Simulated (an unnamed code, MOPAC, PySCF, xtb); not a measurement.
Isomers of C4H6: 1 is C=CC=C, 2 is C=C=CC; one conformer of each (the lowest of an xTB search), B3LYP-D3(BJ)/def2-TZVP minima.
Isomer 1 (charge 0, multiplicity 1, Z-matrix in Å and degrees):
```
C
C 1 1.3340
H 2 1.0815 1 121.71
H 2 1.0839 3 116.96 1 -180.00
H 1 1.0866 2 119.46 3 0.00
C 1 1.4517 5 116.31 2 -180.00
C 6 1.3340 1 124.23 5 0.00
H 7 1.0815 6 121.71 1 -180.00
H 7 1.0839 8 116.97 6 -180.00
H 6 1.0866 7 119.46 8 0.00
```
Isomer 2 (charge 0, multiplicity 1):
```
atom    x (Å)    y (Å)    z (Å)
----  -------  -------  -------
C      2.0726  -0.0773   0.2309
C      0.8220   0.2660   0.1207
C     -0.4304   0.6017   0.0076
C     -1.5286  -0.3167  -0.4551
H      2.7657   0.0365  -0.5955
H      2.4677  -0.4873   1.1541
H     -0.7134   1.6198   0.2644
H     -2.2996  -0.4155   0.3135
H     -2.0141   0.0812  -1.3501
H     -1.1417  -1.3085  -0.6848
```

No zero-point or thermal terms.

Correlated levels freeze the cores. Rows in 3-21G, STO-3G carry no dispersion term and start afresh at each structure. The state that PM3 reach isn't checked.

Programs: unnamed code; MOPAC for PM3 (differences of heats of formation); PySCF for 3-21G rows, STO-3G rows, the dispersion terms; xtb for the GFN methods. Each number belongs to the level named beside it.

| level | electronic energy of isomer 2 less that of isomer 1 (kJ/mol) |
|---|---|
| PM3 | 29.2 |
| GFN2-xTB | 25.1 |
| HF/STO-3G | 32.3 |
| r2SCAN-D3(BJ)/def2-TZVPP | 45.6 |
| r2SCAN-D4/def2-TZVPP | 45.6 |
| B3LYP/3-21G | … |
| PBE0-D3(BJ)/def2-TZVPP | 45.3 |
| wB97X-V/def2-TZVPP | 45.1 |
| MP2/cc-pVDZ | … |

### Question
What belongs in the gaps?

### Answer

- B3LYP/3-21G, electronic energy of isomer 2 less that of isomer 1 (kJ/mol): 41.3
- MP2/cc-pVDZ, electronic energy of isomer 2 less that of isomer 1 (kJ/mol): 55.6
